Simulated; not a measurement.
A self-consistent single point of CoGa (P4mm, 2 atoms in the cell) with the unnamed code.

Level of theory: PBE (plane waves, PAW; the unnamed code).

```
CoGa
1.0
    2.88864     0.00000     0.00000
    0.00000     2.88864     0.00000
    0.00000     0.00000     2.88864
Ga Co
1 1
Cartesian
  1.44432   1.44432   1.49432
  0.00000   0.00000   0.00000
```

Reference input (self-consistent single point, DFT, PBE, plane waves, default PAW files): basis.ecutwfc = 30.9 Ry; kpoints.mp_grid.grid = 11 11 11; hamiltonian.xc = pbe; hamiltonian.pseudopotentials = {kind: paw} (the program's default PAW files); scf.occupations.method = gaussian; scf.occupations.width = 0.0073 Ry. This run's input differs from it in these lines:

Input for the unnamed code:
```diff
@@ -10,3 +10,3 @@
 basis:
-  ecutwfc: 30.9 Ry
+  ecutwfc: 33.8 Ry
 kpoints:
```

The program printed (abridged):

```
SCF iter   1: F=—  HF=-8909.679671 eV  |F-HF|=—  |Δ(HF+E_count)|=         —  Δρ=3.20e-3  dr2=1.09e-3  ethr=1.77e-3  ⟨swp⟩=5.1  Hψ=10028  notcnv=0
all-band conjugate gradients solve this SCF's bands
preconditioner: auto → none
SCF iter   2: F=—  HF=-8909.679774 eV  |F-HF|=—  |Δ(HF+E_count)|=   1.03e-4  Δρ=1.69e-3  dr2=3.10e-4  ethr=3.64e-6  ⟨swp⟩=2.0  Hψ=5271  notcnv=0
SCF iter   3: F=—  HF=-8909.679801 eV  |F-HF|=—  |Δ(HF+E_count)|=   2.63e-5  Δρ=3.24e-4  dr2=1.56e-5  ethr=1.03e-6  ⟨swp⟩=2.3  Hψ=3649  notcnv=0
SCF iter   4: F=—  HF=-8909.679779 eV  |F-HF|=—  |Δ(HF+E_count)|=   2.17e-5  Δρ=9.87e-5  dr2=5.93e-7  ethr=5.20e-8  ⟨swp⟩=2.0  Hψ=3335  notcnv=0
SCF iter   5: F=—  HF=-8909.679779 eV  |F-HF|=—  |Δ(HF+E_count)|=   5.09e-7  Δρ=3.26e-5  dr2=1.15e-7  ethr=1.98e-9  ⟨swp⟩=2.0  Hψ=4295  notcnv=0
SCF iter   6: F=-8909.679779 eV  HF=-8909.679779 eV  |F-HF|=1.02e-9  |Δ(HF+E_count)|=   1.58e-9  Δρ=8.60e-6  dr2=6.26e-9  ethr=3.33e-10  ⟨swp⟩=4.9  Hψ=9977  notcnv=0
SCF 1 converged in 6 iterations: F = -8909.679779 eV  dr2 = 6.26e-9
Free energy (F): -8909.679779 eV
Internal energy: -8909.673514 eV  (E = F + TS)
E sigma→0 (E₀):  -8909.676647 eV
Entropy (-TS):   -0.006265 eV (-3.133 meV/atom)
Fermi energy:    16.695542 eV
--- Forces (eV/Å), atoms counted from 1 ---
  atom   1  Ga     0.00000000     0.00000000    -0.29248841
  atom   2  Co    -0.00000000     0.00000000     0.29249451
--- Stress (GPa, compression-positive) ---
       -1.046142       0.000000       0.000000
        0.000000      -1.046142       0.000000
        0.000000       0.000000      -1.209762
  P = ⅓ Tr σ = -1.1007 GPa (-11.007 kbar)
  The stress holds the Pulay correction. Without it, at fixed plane waves, as pw.x and ABINIT print it: P = -1.2160 GPa
```

The run converged in 6 iterations. Against the reference run the free energy falls by 1.2 meV/atom, the pressure hardly changes (-1.09 to -1.10 GPa) and the largest force moves little (0.293 to 0.292 eV/Å).

The starting cell has typed, rounded lattice constants, without a prior relaxation at this level. Its lattice was rescaled by up to half a per cent. One atom was moved a little off its site on purpose. Spin polarisation is off. The unnamed code's pressure includes its estimate of the finite-basis (Pulay) stress.
